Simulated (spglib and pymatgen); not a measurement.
# CuTe2Br: one structure

CuTe₂Br: monoclinic, a = 8.3711 Å, b = 5.1315 Å, c = 12.5747 Å, α = 90.00°, β = 115.66°, γ = 90.00°.

Question: Give the spacings of the planes (120) and (122) and the angle between them.

Answer: d(120) = 2.429 Å, d(122) = 2.128 Å, angle between normals 21.8°; both lie in the zone [2 -1 0].

Question: Give the spacings of the planes (100) and (-1 3 -1) and the angle between them.

Answer: d(100) = 7.546 Å, d(-1 3 -1) = 1.628 Å, angle between normals 106.1°; both lie in the zone [013].

Question: Compute d for (2 3 -2) and (0 2 -1) and their interplanar angle.

Answer: d(2 3 -2) = 1.576 Å, d(0 2 -1) = 2.502 Å, angle between normals 23.1°; both lie in the zone [124].

The structure is the DFT-relaxed one (GGA, GGA+U or r2SCAN) of Materials Project entry mp-31036. Analysis: spglib and pymatgen, 0.01 Å.
